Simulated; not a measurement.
# Stack of Nb2NO2 MXene under Ti2COS MXene, shifted by two thirds of the diagonal in a perpendicular field

Wanted: the out-of-plane response of the stack of Nb2NO2 MXene under Ti2COS MXene, shifted by two thirds of the diagonal. A positive field points along +c.

Calculated with an electronic-structure code; plane-wave DFT, PBE-D3(BJ), built-in PAW.

### 1. Set-up

The cell holds 10 atoms: 3 O, 2 Nb, 1 N, 1 S, 2 Ti and 1 C. Cell: a = 3.090 Å, b = 3.090 Å, c = 57.024 Å, α = 90.0°, β = 90.0°, γ = 120.0°. Regions: layer 1: Nb2NO2 MXene, 5 atoms (2 O, 2 Nb and 1 N); layer 2: Ti2COS MXene, 5 atoms (1 S, 2 Ti, 1 C and 1 O). Vacuum lies along c.

### 2. Relaxing the slab

The starting cell is a guess, so the in-plane lattice and the atoms are relaxed first, with the slab cut off from its images along the normal.

Contents of input.yaml:

```yaml
crystal:
  lattice:
    - [3.089658, 0.0, 0.0]
    - [-1.544829, 2.675722317, 0.0]
    - [0.0, 0.0, 57.023959741]
  atoms:
    - { symbol: O, position: [0.3333333333, 0.6666666667, 0.3858027415] }
    - { symbol: Nb, position: [0.6666666667, 0.3333333333, 0.4065689327], spin: 1.0 }
    - { symbol: "N", position: [0.0, 0.0, 0.4278743868] }
    - { symbol: Nb, position: [0.3333333333, 0.6666666667, 0.449179841], spin: 1.0 }
    - { symbol: O, position: [0.6666666667, 0.3333333333, 0.4699460322] }
    - { symbol: S, position: [0.0, 0.0, 0.5216786725] }
    - { symbol: Ti, position: [0.3333333333, 0.6666666667, 0.552033876], spin: 1.0 }
    - { symbol: C, position: [0.6666666667, 0.3333333333, 0.5734857729] }
    - { symbol: Ti, position: [0.0, 0.0, 0.5949376699], spin: 1.0 }
    - { symbol: O, position: [0.3333333333, 0.6666666667, 0.6141972585] }
  periodic: [true, true, false]
magnetization:
  spin_polarized: true
kpoints:
  mp_grid: { grid: [12, 12, 1] }
hamiltonian:
  xc: pbe
  dispersion: d3bj
scf:
  occupations: { method: fermi_dirac, width: 0.05 }
  convergence: { dr2_threshold: 1.0e-09 }
relax:
  f_tol: 0.004
  max_steps: 90
  cell: {}
output:
  write_potential: true
  write_density: true
  volumetric_format: npy
```

Command:

```sh
$ dft run input.yaml --threads 4 --pin off --max-ram 12288MiB --backend cpu --events-out ev --progress --plain --runs-dir out
```

Numbers of over 12 decimals in the logs are rounded to 6 here.

Log:

```text
Warning: relax.cell: scf.convergence.dr2_threshold = 1e-9 eV is looser than the 1.88642683403e-10 eV advised for a relaxation that steers and ends on the stress (1e-10 eV for each atom of the cell: 10, times the square of relax.cell.stress_2d_tol = 0.05 N/m over 23.0 Å (the atoms' height at the walk's start and 5 Å past either face), 2.172e-2 GPa, over a crystal's default 0.05). What an SCF threshold leaves in a stress goes as its square root, and in the free energy as the threshold itself, and one threshold admits the most on a small cell: [figures from the program's tests cut] Set scf.convergence.dr2_threshold to 1.88642683403e-10 eV or tighter. [rest of the remark cut]
Engine: dft, x86_64-unknown-linux-gnu
Pseudopotentials: kind: paw
Pseudopotential: O, paw, valence charge 6, recommended cutoff 420 eV (normal), O.paw
Pseudopotential: Nb, paw, valence charge 13, recommended cutoff 420 eV (normal), Nb.paw
Pseudopotential: N, paw, valence charge 5, recommended cutoff 420 eV (normal), N.paw
Pseudopotential: S, paw, valence charge 6, recommended cutoff 420 eV (normal), S.paw
Pseudopotential: Ti, paw, valence charge 12, recommended cutoff 420 eV (normal), Ti.paw
Pseudopotential: C, paw, valence charge 4, recommended cutoff 420 eV (normal), C.paw
Functional definition: PBE
  parameter kappa = 0.804
  parameter beta = 0.066725
  exchange = pbe_x(kappa = kappa, mu = beta*pi^2/3)
  correlation = pbe_c(beta = beta)
Crystal: 10 atoms, lattice volume = 471.421 Å³
Basis set: ecut = 420 eV, 9167 PW (Γ), exchange–correlation on 48×48×768 points (8 copies of the dense FFT grid, shifted against one another)
Bands: 54, of which v1, the nominal top of the filled ones, is band 42 counted from 1 (41 counted from 0)
Symmetry: 6 space group operations
Space group: P3m1 (ITA 156), of the structure as read, at distance tolerance 7.8e-5 Å
Magnetic group: BNS 156.49 (UNI 1279), of the structure as read, at distance tolerance 7.8e-5 Å
k-points: 19 of 144 (time reversal used)
Non-local potential: O, projectors of the file, l = 0: 2, l = 1: 2, l = 2: 1
Non-local potential: Nb, projectors of the file, l = 0: 3, l = 1: 2, l = 2: 2, l = 3: 1
Non-local potential: N, projectors of the file, l = 0: 2, l = 1: 2, l = 2: 1
Non-local potential: S, projectors of the file, l = 0: 2, l = 1: 2, l = 2: 2
Non-local potential: Ti, projectors of the file, l = 0: 3, l = 1: 2, l = 2: 3, l = 3: 1
Non-local potential: C, projectors of the file, l = 0: 2, l = 1: 2, l = 2: 1
PAW form: soft (Blöchl's): semilocal exchange-correlation on the pseudo side does not see the compensation charge
PAW one-centre angular grid: O, 110 points (default); XC on 64 Gauss nodes
PAW one-centre angular grid: Nb, 590 points (default); XC on 64 Gauss nodes
PAW one-centre angular grid: N, 110 points (default); XC on 64 Gauss nodes
PAW one-centre angular grid: S, 110 points (default); XC on 64 Gauss nodes
PAW one-centre angular grid: Ti, 590 points (default); XC on 64 Gauss nodes
PAW one-centre angular grid: C, 110 points (default); XC on 64 Gauss nodes
Starting moments: Σ|m| = 4 μB on 4 of 10 sites
Initial wavefunctions: pseudopotential atomic-orbital guess
Functional: x = pbe(κ = 0.804, μ = 0.219515), c = pbe(β = 0.066725)
SCF iter   1: F=—  HF=-17364.746673 eV  |F-HF|=—  |Δ(HF+E_count)|=         —  Δρ=5.05e-2 (↑5.05e-2 ↓4.34e-2)  dr2=1.28e2  dr2_m=5.70e-1  M=1.372 μB ∫|m|=1.697 μB  β_m=0.30  ethr=3.10e-3  ⟨swp⟩=12.1  Hψ=13791  notcnv=0
Mixer restart at iter 1: flushing history
preconditioner: auto → LDOS  [metal: Δε(μ)=0.090 eV  Ē_g=10.393 eV  σ=0.050 eV  W_gap=0.37  n_scr=36 (ndim 8)  ℏωp=12.2 eV  f_vac=0.717  D(μ)=2.23/eV (n_scr^D=16)]
spin=Collinear: LDOS preconditioning applied to the charge; magnetization (m = ρ↑ − ρ↓) channel mixes plain (no charge-response kernel on spin).
SCF iter   2: F=—  HF=-17355.382211 eV  |F-HF|=—  |Δ(HF+E_count)|=    9.36e0  Δρ=2.13e-2 (↑2.13e-2 ↓1.54e-2)  dr2=2.65e1  dr2_m=3.53e-1  M=0.968 μB ∫|m|=1.423 μB  β_m=0.38  ethr=3.10e-3  ⟨swp⟩=5.2  Hψ=6570  notcnv=0  defer=119
SCF iter   3: F=—  HF=-17354.561684 eV  |F-HF|=—  |Δ(HF+E_count)|=   8.21e-1  Δρ=9.75e-3 (↑9.41e-3 ↓9.75e-3)  dr2=1.91e0  dr2_m=1.40e-1  M=0.560 μB ∫|m|=1.059 μB  β_m=0.58  ethr=3.10e-3  ⟨swp⟩=5.2  Hψ=5986  notcnv=0  defer=149
SCF iter   4: F=—  HF=-17354.866637 eV  |F-HF|=—  |Δ(HF+E_count)|=   3.05e-1  Δρ=4.23e-3 (↑4.23e-3 ↓1.85e-3)  dr2=1.63e-1  dr2_m=2.68e-2  M=0.249 μB ∫|m|=0.583 μB  β_m=0.59  ethr=2.31e-3  ⟨swp⟩=3.9  Hψ=3228  notcnv=0  defer=116
SCF iter   5: F=—  HF=-17354.936621 eV  |F-HF|=—  |Δ(HF+E_count)|=         —  Δρ=2.12e-3 (↑2.12e-3 ↓1.97e-3)  dr2=2.06e-2  dr2_m=1.41e-2  M=0.038 μB ∫|m|=0.215 μB  β_m=0.59  ethr=1.96e-4  ⟨swp⟩=3.9  Hψ=4769  notcnv=0  defer=109
SCF iter   6: F=—  HF=-17354.936694 eV  |F-HF|=—  |Δ(HF+E_count)|=   7.27e-5  Δρ=1.13e-3 (↑9.04e-4 ↓1.13e-3)  dr2=6.38e-3  dr2_m=3.97e-3  M=0.018 μB ∫|m|=0.129 μB  β_m=0.72  ethr=2.48e-5  ⟨swp⟩=3.2  Hψ=4383  notcnv=0  defer=109
SCF iter   7: F=—  HF=-17354.938370 eV  |F-HF|=—  |Δ(HF+E_count)|=   1.68e-3  Δρ=6.25e-4 (↑4.70e-4 ↓6.25e-4)  dr2=8.71e-3  dr2_m=3.60e-4  M=0.002 μB ∫|m|=0.048 μB  β_m=0.61  ethr=7.69e-6  ⟨swp⟩=3.6  Hψ=4427  notcnv=0  defer=109
SCF iter   8: F=—  HF=-17354.937545 eV  |F-HF|=—  |Δ(HF+E_count)|=   8.25e-4  Δρ=1.61e-4 (↑1.61e-4 ↓1.38e-4)  dr2=1.65e-4  dr2_m=8.34e-5  M=-0.001 μB ∫|m|=0.025 μB  β_m=0.77  ethr=7.69e-6  ⟨swp⟩=2.7  Hψ=3270  notcnv=0  defer=109
SCF iter   9: F=—  HF=-17354.937699 eV  |F-HF|=—  |Δ(HF+E_count)|=   1.54e-4  Δρ=6.59e-5 (↑6.27e-5 ↓6.59e-5)  dr2=8.71e-5  dr2_m=1.06e-5  M=-0.000 μB ∫|m|=0.008 μB  β_m=0.78  ethr=1.99e-7  ⟨swp⟩=3.6  Hψ=4832  notcnv=0  defer=103
SCF iter  10: F=—  HF=-17354.937707 eV  |F-HF|=—  |Δ(HF+E_count)|=   7.41e-6  Δρ=2.63e-5 (↑2.63e-5 ↓2.27e-5)  dr2=1.84e-5  dr2_m=1.42e-6  M=-0.000 μB ∫|m|=0.003 μB  β_m=0.87  ethr=1.05e-7  ⟨swp⟩=2.9  Hψ=3447  notcnv=0  defer=103
SCF iter  11: F=—  HF=-17354.937709 eV  |F-HF|=—  |Δ(HF+E_count)|=   1.96e-6  Δρ=1.10e-5 (↑1.10e-5 ↓8.28e-6)  dr2=1.70e-6  dr2_m=6.51e-8  M=-0.000 μB ∫|m|=0.001 μB  β_m=0.72  ethr=2.21e-8  ⟨swp⟩=3.3  Hψ=4649  notcnv=0  defer=103
SCF iter  12: F=—  HF=-17354.937708 eV  |F-HF|=—  |Δ(HF+E_count)|=   1.20e-7  Δρ=3.76e-6 (↑3.48e-6 ↓3.76e-6)  dr2=3.37e-7  dr2_m=1.44e-8  M=-0.000 μB ∫|m|=0.000 μB  β_m=0.68  ethr=2.05e-9  ⟨swp⟩=3.4  Hψ=4494  notcnv=0  defer=103
[...]
relax step   8: F+E_penalty+E_count = -17355.55977358 eV  Δ(F+E_penalty+E_count) = -7.023e-6 eV  max|allowed force component| = 2.159e-3 eV/Å  Δτ_max = 0.0005 Å  P = +0.000 N/m  Ω = 473.721 Å³  energy of the carried Pulay correction = -1.552e-3 eV  fix = [c, alpha, beta]  reactions: c +0.000 N/m  (6 SCF iters, accepted)
Initial wavefunctions: pseudopotential atomic-orbital guess (no wavefunctions were taken with the density)
iter 1 solved again at ethr=3.14e-7 eV; its pass at ethr=3.10e-3 eV (dr2=2.61e-4 eV) is discarded
SCF iter   1: F=—  HF=-17355.560184 eV  |F-HF|=—  |Δ(HF+E_count)|=         —  Δρ=1.85e-5 (↑1.85e-5 ↓1.85e-5)  dr2=4.63e-7  dr2_m=7.12e-12  M=-0.000 μB ∫|m|=0.000 μB  β_m=0.65  ethr=3.14e-7  ⟨swp⟩=7.2  Hψ=24280  notcnv=0
spin=Collinear: LDOS preconditioning applied to the charge; magnetization (m = ρ↑ − ρ↓) channel mixes plain (no charge-response kernel on spin).
SCF iter   2: F=—  HF=-17355.561134 eV  |F-HF|=—  |Δ(HF+E_count)|=   9.50e-4  Δρ=6.41e-6 (↑6.41e-6 ↓6.41e-6)  dr2=6.03e-8  dr2_m=1.70e-12  M=0.000 μB ∫|m|=0.000 μB  β_m=0.56  ethr=5.57e-10  ⟨swp⟩=5.1  Hψ=6836  notcnv=0
SCF iter   3: F=—  HF=-17355.561270 eV  |F-HF|=—  |Δ(HF+E_count)|=   1.36e-4  Δρ=2.81e-6 (↑2.80e-6 ↓2.81e-6)  dr2=1.48e-8  dr2_m=6.02e-13  M=-0.000 μB ∫|m|=0.000 μB  β_m=0.69  ethr=7.26e-11  ⟨swp⟩=3.8  Hψ=4270  notcnv=0
SCF iter   4: F=—  HF=-17355.561332 eV  |F-HF|=—  |Δ(HF+E_count)|=   6.17e-5  Δρ=4.08e-7 (↑4.08e-7 ↓4.06e-7)  dr2=5.25e-9  dr2_m=1.04e-13  M=-0.000 μB ∫|m|=0.000 μB  β_m=0.60  ethr=1.79e-11  ⟨swp⟩=4.3  Hψ=4906  notcnv=0
SCF iter   5: F=-17355.561334 eV  HF=-17355.561334 eV  |F-HF|=2.55e-7  |Δ(HF+E_count)|=   2.41e-6  Δρ=9.20e-8 (↑8.96e-8 ↓9.20e-8)  dr2=5.63e-10  dr2_m=4.25e-14  M=-0.000 μB ∫|m|=0.000 μB  ethr=1.20e-12  ⟨swp⟩=15.7  Hψ=19088  notcnv=0
the starting moments were not kept: the SCF closed with an absolute magnetisation of 2.4e-7 μB, where they sum to 4 μB in size (4 sites). That is at most 0.1 of that sum. Measured as dr2_m measures the in/out step, that magnetisation stands 5.8e-15 eV from none, at or under the dr2_threshold of 1.0e-9 eV: it is no larger than a step whose dr2_m would equal this threshold.
SCF 9 converged in 5 iterations: F = -17355.561334 eV  dr2 = 5.63e-10
relax step   9: F+E_penalty+E_count = -17355.56133440 eV  Δ(F+E_penalty+E_count) = -1.561e-3 eV  max|allowed force component| = 2.161e-3 eV/Å  Δτ_max = 0.0000 Å  P = +0.026 N/m  Ω = 473.721 Å³  fix = [c, alpha, beta]  reactions: c +0.000 N/m  stress off target by 2.65e-2 N/m on what of the cell is left free  SCF on the basis re-selected at this cell (its energy is not comparable with the rows above)  (5 SCF iters)
basis re-selected at this cell: Δ(F+E_penalty+E_count) = -1.561e-3 eV, ΔP = +0.026 N/m vs the last step (what re-selecting the basis moved, of the pressure what is left beyond the Pulay correction that the steps carried, after the strain that the cell walked since its last selection, with what the two solves' SCF thresholds leave and, on support functions, any second-order correction that the steps lacked; it is no m [...]
WARN: The output density's exchange-correlation potential varies sharply where the density is thin. Do not read a vacuum level from v_tot or v_xc, or from such a field of the output density. On a cell that repeats whose density bears no net charge and no dipole along the vacuum's axis use v_es (v_loc + v_h of the components); under efield.dipole_correction with no amplitude use v_es + v_field, which holds any externa [...]
SCF converged after 5 iterations
Magnetization: -0.0000 μB (41.5000 up, 41.5000 down)
Absolute magnetization: 0.0000 μB (∫|ρ↑−ρ↓|, with the PAW one-centre terms)
Spin contamination: 0.0000 ħ² per cell (⟨S²⟩ above its minimum at these occupations)
Per-site moments (μB) at R_I (Å): [(-2.327192462007578e-8, 0.863116), (1.466288575715644e-8, 0.863116), (1.3421093595643962e-9, 0.889604), (-2.0335753301459967e-8, 0.860989), (2.639252868222261e-8, 0.860989), (-1.045887248019584e-8, 0.984906), (-2.3815849391412087e-9, 0.884537), (2.946320425797151e-8, 0.884537), (-1.6795467548079146e-8, 0.820852), (-9.61919169074777e-9, 0.820852)]
Free energy (F): -17355.561334 eV
Harris-Foulkes:  -17355.561334 eV  (|F-HF|=2.55e-7)
Internal energy: -17355.536121 eV  (E = F + TS)
E sigma→0 (E₀):  -17355.548728 eV
Entropy (-TS):   -0.025214 eV (-2.521 meV/atom)
Fermi energy:    -5.602826 eV
--- Per-component energies (eV) ---
  E_band       = -2071.061315
  E_kinetic    = 2192.345959
  E_local      = -712655.383319  (includes V_loc(G=0)·N_el)
  E_nonlocal   = 489.287696
  E_hartree    = 354886.326564
  E_xc         = -978.388758
  E_vxc        = -1183.444879  (∫ρ·V_xc dr)
  E_paw        = -9537.413635  (= ΣΔE_a)
  E_vpaw       = -686.529242  (= ΣTr[D̂ρ^β])
  E_aug_tail   = 0.007692  (compensation charges beyond the density's cutoff)
  E_ewald      = 348250.800271
  E_disp       = -3.118592  (pairwise vdW)
  E_smearing   = -0.025214  (= −TS)
  E_closure    = 0.000000  (closes the sum)
  Σ components = -17355.561334   (vs F -17355.561334, Δ=0.00e0)
--- Forces (eV/Å), atoms counted from 1 ---
  atom   1  O      0.00000000    -0.00000000     0.00019929
  atom   2  Nb     0.00000000    -0.00000000    -0.00104554
  atom   3  N      0.00000000    -0.00000000     0.00216101
  atom   4  Nb    -0.00000000     0.00000000    -0.00132136
  atom   5  O     -0.00000000     0.00000000     0.00011472
  atom   6  S      0.00000000     0.00000000    -0.00085251
  atom   7  Ti    -0.00000000     0.00000000     0.00209293
  atom   8  C      0.00000000    -0.00000000    -0.00185855
  atom   9  Ti    -0.00000000     0.00000000     0.00060552
  atom  10  O     -0.00000000     0.00000000    -0.00009889
  max |Σ_I F_I| component: 3.37e-6 eV/Å
--- 2D stress c σ (N/m, compression-positive) ---
        0.026457      -0.000000      -0.000000
       -0.000000       0.026457      -0.000000
       -0.000000      -0.000000       0.000000
  P = ½ c Tr σ = 0.0265 N/m
--- Band table (eV; the first three rows and the last of 38) ---
  k-point 0 ↑: bands = [... 38 lower, -6.8537, -6.6926, -5.8317, -5.0240, -5.0240, -4.7368, -4.7368, -4.6704, ... 8 higher]
  k-point 1 ↑: bands = [... 38 lower, -6.5529, -6.5424, -5.8925, -5.7408, -5.4767, -4.8478, -4.6015, -4.5067, ... 8 higher]
  k-point 2 ↑: bands = [... 38 lower, -7.0039, -6.3927, -5.9927, -5.9297, -5.5964, -5.1256, -4.3144, -4.2928, ... 8 higher]
  k-point 18 ↓: bands = [... 38 lower, -8.1866, -7.9853, -5.6365, -5.4964, -5.4881, -4.3661, -4.1975, -3.5307, ... 8 higher]
  the weakly bound empty levels are not read free of the cell's end (no_gap_told)
--- Relaxed structure (8 steps of the walk, 8 accepted, 1 SCFs on fresh bases) ---
  F+E_penalty+E_count = -17355.56133440 eV   max|allowed force component| = 2.161e-3 eV/Å   (the final SCF, on the basis selected at the relaxed cell)
  cell:  # Å, volume = 473.7209 Å³
    - [3.097186, 0, 0]
    - [-1.548593, 2.682242, 0]
    - [0, 0, 57.023959741]
  atoms:
    - { symbol: O, position: [0.333333, 0.666667, 0.392033] }
    - { symbol: Nb, position: [0.666667, 0.333333, 0.411087] }
    - { symbol: N, position: [-1.1900060265172311e-17, -1.387778780781378e-17, 0.432229] }
    - { symbol: Nb, position: [0.333333, 0.666667, 0.453390] }
    - { symbol: O, position: [0.666667, 0.333333, 0.472270] }
    - { symbol: S, position: [-2.617945967546237e-17, -1.3877787807810935e-17, 0.519999] }
    - { symbol: Ti, position: [0.333333, 0.666667, 0.547745] }
    - { symbol: C, position: [0.666667, 0.333333, 0.568499] }
    - { symbol: Ti, position: [-3.017127038750198e-17, -1.3877787807812531e-17, 0.591571] }
    - { symbol: O, position: [0.333333, 0.666667, 0.606882] }
```

Elapsed: 4.2 min, on 4 threads of Intel Xeon Platinum 8375C at 2.90GHz (Ice Lake), shared host; peak memory 1.5 GiB; 16 min of CPU time.

Relaxation path:

| step | energy less that of the first step (eV) | largest force component (eV/Å) | volume (Å³) |
| --- | --- | --- | --- |
| 1 | 0.0000 | 3.3555 | 471.42 |
| 2 | -0.5363 | 0.9744 | 478.98 |
| 3 | -0.5983 | 0.5480 | 469.55 |
| 4 | -0.6215 | 0.0937 | 473.40 |
| 5 | -0.6219 | 0.0231 | 473.90 |
| 6 | -0.6220 | 0.0102 | 473.76 |
| 7 | -0.6221 | 0.0062 | 473.73 |
| 8 | -0.6221 | 0.0022 | 473.72 |
| 9* | -0.6236 | 0.0022 | 473.72 |

Relaxation steps marked * repeat the geometry before them on a plane-wave basis chosen anew for their cell, so energy and pressure can jump there.

Forces are held to the 6 operations that the run works with; a distortion that breaks them can't arise in this run.

| cell as run | before | after | change |
| --- | --- | --- | --- |
| a (Å) | 3.090 | 3.097 | +0.2 % |
| b (Å) | 3.090 | 3.097 | +0.2 % |

The atoms that moved most (Å, along periodic axes as changes of fractional coordinates times the final cell, across vacuum about the mean position):

| atom | dx | dy | dz | length |
| --- | --- | --- | --- | --- |
| O10 | 0.000 | 0.000 | -0.417 | 0.417 |
| O1 | 0.000 | 0.000 | 0.355 | 0.355 |
| C8 | 0.000 | 0.000 | -0.284 | 0.284 |
| Nb2 | 0.000 | 0.000 | 0.258 | 0.258 |
| N3 | 0.000 | 0.000 | 0.248 | 0.248 |
| Ti7 | 0.000 | 0.000 | -0.245 | 0.245 |
| Nb4 | 0.000 | 0.000 | 0.240 | 0.240 |
| Ti9 | 0.000 | 0.000 | -0.192 | 0.192 |

Numbers from this step:

```
energy at zero smearing : -17355.5487 eV
```

The lattice constant a goes from 3.090 to 3.097 Å.

(Continued in part 2 of 4.)

[Logs are printed without paths, hosts, clocks, repeated set-up lines and the standing remarks that a program may print on its own settings, such as how far it seeks lower states.]

[Hosts, paths, dates, database ids (printed as entryN), source tags and the programs' standing remarks are cut or masked in the printed files.]

[Maps of the electrostatic potential energy from the program leave out the sawtooth potential of an applied field or a dipole correction, so their vacuum need not be flat; planar profiles and work functions include it.]
